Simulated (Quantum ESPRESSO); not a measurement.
Electric field gradients in K3BiCl6 (changed cell)

```
CELL_PARAMETERS angstrom
      0.00000     5.67670     5.50809
      5.67670     0.00000     5.50809
      5.67670     5.67670     0.00000
ATOMIC_POSITIONS crystal
  K  0.75000 0.75000 0.75000
  K  0.25000 0.25000 0.25000
  K  0.50000 0.50000 0.50000
  Bi 0.00000 0.00000 0.00000
  Cl 0.76120 0.23880 0.23880
  Cl 0.23880 0.76120 0.76120
  Cl 0.23880 0.76120 0.23880
  Cl 0.76120 0.23880 0.76120
  Cl 0.24186 0.24186 0.75814
  Cl 0.75814 0.75814 0.24186
```
The cell was made here from a computed Materials Project entry: strained by -2 % along the cube axis and by +1 % across it, atoms relaxed (PBE without dispersion, pw.x of a modified build of Quantum ESPRESSO, symmetry kept). The parent is K3BiCl6 in Fm-3m; whether this form has been observed was not checked. Stability against distortions was not tested.

Principal values are ordered |Vxx| ≤ |Vyy| ≤ |Vzz|, η = (Vxx − Vyy)/Vzz, and C_Q = eQVzz/h is given by its size. Cores are frozen. Against all-electron runs on small test molecules, this scheme's |Vzz| missed by +10 % on K, −3 to −9 % on Cl. Bi had no test against all-electron runs. Spin–orbit coupling is left out, a limit on Bi. Static lattice: thermal averaging is not included.

Quadrupole moments taken as inputs (sizes, barn, from the tables of PySCF and pymatgen): ³⁹K 0.0585, ²⁰⁹Bi 0.516, ³⁵Cl 0.0817.

Question: What do the calculations give at each independent site (field gradients by a PBE PAW density (pw.x of Quantum ESPRESSO, JTH datasets) with the all-electron reconstruction of Petrilli and co-workers, 25 Ha, k-mesh 4×4×4 through Γ)?

Answer: 
```json
[
 {"site": "K1 (atoms 1, 2)", "site symmetry": "-4m2", "Vzz (10²¹ V/m²)": "under 0.2", "η_Q": "–", "∣C_Q∣ (MHz)": "under 0.27 (³⁹K)"},
 {"site": "K2 (atom 3)", "site symmetry": "4/mmm", "Vzz (10²¹ V/m²)": "-0.93", "η_Q": "0.00", "∣C_Q∣ (MHz)": "1.32 (³⁹K)"},
 {"site": "Bi (atom 4)", "site symmetry": "4/mmm", "Vzz (10²¹ V/m²)": "-5.06", "η_Q": "0.00", "∣C_Q∣ (MHz)": "63.1 (²⁰⁹Bi)"},
 {"site": "Cl1 (atoms 5, 6, 7, 8)", "site symmetry": "m2m", "Vzz (10²¹ V/m²)": "7.97", "η_Q": "0.06", "∣C_Q∣ (MHz)": "15.7 (³⁵Cl)"},
 {"site": "Cl2 (atoms 9, 10)", "site symmetry": "4mm", "Vzz (10²¹ V/m²)": "7.57", "η_Q": "0.00", "∣C_Q∣ (MHz)": "15.0 (³⁵Cl)"}
]
```
